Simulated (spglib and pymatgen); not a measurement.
An unreduced description of a crystal follows.

```cif
data_Ni2O4Rb6
_chemical_formula_sum 'Ni2 O4 Rb6'
_space_group_name_H-M_alt 'P 1'
_space_group_IT_number 1
_cell_length_a 6.33747
_cell_length_b 11.73203
_cell_length_c 9.87304
_cell_angle_alpha 81.486
_cell_angle_beta 129.933
_cell_angle_gamma 57.304
loop_
_space_group_symop_operation_xyz
  'x, y, z'
loop_
_atom_site_label
_atom_site_type_symbol
_atom_site_fract_x
_atom_site_fract_y
_atom_site_fract_z
_atom_site_occupancy
Ni1 Ni 0.28984 0.70464 0.83816 1
Ni2 Ni 0.28984 0.20464 0.83816 1
O1 O 0.48983 0.00465 0.03815 1
O2 O 0.08985 0.40463 0.63817 1
O3 O 0.88981 0.50465 0.03815 1
O4 O 0.68987 0.90463 0.63817 1
Rb1 Rb 0.03984 0.70464 0.08816 1
Rb2 Rb 0.78984 0.70464 0.33816 1
Rb3 Rb 0.78984 0.20464 0.33816 1
Rb4 Rb 0.03984 0.20464 0.08816 1
Rb5 Rb 0.53984 0.70464 0.58816 1
Rb6 Rb 0.53984 0.20464 0.58816 1
```

**Question.** What is the symmetry of this crystal? Give space group, standard cell and sites.

**Answer.** Tetragonal, point group 4/mmm, Pearson symbol tP12; the primitive cell holds 12 atoms. Sites, in one of the equivalent choices of origin:

Space group P4₂/mnm (No. 136); a = 6.3375 Å, b = 6.3375 Å, c = 7.5706 Å, α = 90.00°, β = 90.00°, γ = 90.00°

```csv
atom,site,symmetry,x,y,z
Rb,4d,-4..,0.0000,0.5000,0.2500
Rb,2b,m.mm,0.0000,0.0000,0.5000
Ni,2a,m.mm,0.0000,0.0000,0.0000
O,4g,m.2m,0.3000,0.3000,0.5000
```

The structure is the DFT-relaxed one (GGA, GGA+U or r2SCAN) of Materials Project entry mp-1103360. Analysis: spglib and pymatgen, 0.01 Å.
